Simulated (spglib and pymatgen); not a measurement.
# Ti$_{5}$SiSb$_{2}$ structure problem

Given:

```
CELL_PARAMETERS angstrom
     -5.20760     5.20760     2.55154
      5.20760    -5.20760     2.55154
      5.20760     5.20760    -2.55154
ATOMIC_POSITIONS crystal
  Ti 0.75000 0.25000 0.50000
  Ti 0.25000 0.75000 0.50000
  Ti 0.20910 0.07269 0.28179
  Ti 0.79090 0.92731 0.71821
  Ti 0.07269 0.79090 0.86359
  Ti 0.92731 0.20910 0.13641
  Ti 0.29090 0.57269 0.86359
  Ti 0.70910 0.42731 0.13641
  Ti 0.42731 0.29090 0.71821
  Ti 0.57269 0.70910 0.28179
  Si 0.25000 0.25000 0.00000
  Si 0.75000 0.75000 0.00000
  Sb 0.66418 0.16418 0.82836
  Sb 0.33582 0.83582 0.17164
  Sb 0.16418 0.33582 0.50000
  Sb 0.83582 0.66418 0.50000
```

### Question
Determine the space group and list the independent atoms.

### Answer
Tetragonal, point group 4/mmm, Pearson symbol tI32; the primitive cell holds 16 atoms. Sites, in one of the equivalent choices of origin:

Space group I4/mcm (No. 140); a = b = 10.415 Å, c = 5.103 Å, α = β = γ = 90.00°

| atom | site | symmetry | x | y | z |
|---|---|---|---|---|---|
| Ti | 4b | -42m | 0.0000 | 0.5000 | 0.2500 |
| Ti | 16k | m.. | 0.2091 | 0.0727 | 0.0000 |
| Si | 4a | 422 | 0.0000 | 0.0000 | 0.2500 |
| Sb | 8h | m.2m | 0.1642 | 0.3358 | 0.0000 |

Structure: Materials Project mp-1208204, relaxed with DFT. Worked out with spglib and pymatgen to 0.01 Å.
